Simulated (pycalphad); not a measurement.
Effect of Zn content in Mg-Zn

All values are pycalphad results on the COST 507 light-alloy database (1999) (1 atm), not direct measurements. The data set is of 1999 and partly superseded. Amounts are mole fractions of atoms. Diffusion is slow at the low end, where real alloys seldom reach equilibrium.

Question: One of these alloys has its liquidus at 906 K, its solidus at 710 K, and holds hcp 0.97, MGZN 0.03 at 425 K. Which?
A) Mg-2.853Zn (wt.%)
B) Mg-1.914Zn (wt.%)
C) Mg-0.9625Zn (wt.%)
D) Mg-5.606Zn (wt.%)

Answer: D, Mg-5.606Zn (wt.%). The others: Mg-0.9625Zn (wt.%), liquidus 920, solidus 887; Mg-1.914Zn (wt.%), liquidus 917, solidus 852; Mg-2.853Zn (wt.%), liquidus 915, solidus 817

Database names, with the compositions (at.%) that they take in these runs: MGZN: Zn 52 Mg 48.
